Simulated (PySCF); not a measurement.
Gas-phase reaction: GaI3 + 2 GaH3 = 3 GaI + 3 H2

Computed with PySCF (xtb for GFN2) and rigid-rotor harmonic-oscillator thermochemistry at 1 bar. † marks an energy on the PBE0/def2-TZVP geometry and frequencies; other levels use their own. CCSD(T) freezes the core. All species are closed-shell singlets. I: scalar-relativistic def2 core potential, no spin-orbit coupling. Ga: all electrons, no relativistic terms. GaH3: computed as isolated molecules; such fragments, hydroxides, amides, oligomers or adducts are transient or little studied in the gas. CCSD(T) isn't extrapolated to the basis-set limit; its ΔH°(298 K) is 19.5 kJ in def2-SVP and 25.8 kJ in def2-TZVPP. The harmonic model lacks anharmonicity and excited electronic states, which grow with temperature; levels with a mode under 35 cm⁻¹ are left out. Soft modes under 120 cm⁻¹ make the harmonic entropy rough for GaI3.

ΔH° and ΔS° at 298 K: CCSD(T)/def2-TZVPP† 26 kJ, 348 J/K; GFN2-xTB -95 kJ, 344 J/K; M06-2X/def2-TZVP† -35 kJ, 348 J/K.

**Question.** With the heat capacities included, give log10 K (1 bar) at 800, 1600, 1800, 2000, 2500 K from CCSD(T)/def2-TZVPP†, GFN2-xTB, M06-2X/def2-TZVP†.

**Answer.** 
```json
[
 {"T (K)": "800", "CCSD(T)/def2-TZVPP†": "16.8", "GFN2-xTB": "24.3", "M06-2X/def2-TZVP†": "20.8"},
 {"T (K)": "1600", "CCSD(T)/def2-TZVPP†": "17.6", "GFN2-xTB": "21.0", "M06-2X/def2-TZVP†": "19.6"},
 {"T (K)": "1800", "CCSD(T)/def2-TZVPP†": "17.6", "GFN2-xTB": "20.5", "M06-2X/def2-TZVP†": "19.4"},
 {"T (K)": "2000", "CCSD(T)/def2-TZVPP†": "17.6", "GFN2-xTB": "20.2", "M06-2X/def2-TZVP†": "19.2"},
 {"T (K)": "2500", "CCSD(T)/def2-TZVPP†": "17.6", "GFN2-xTB": "19.5", "M06-2X/def2-TZVP†": "18.9"}
]
```
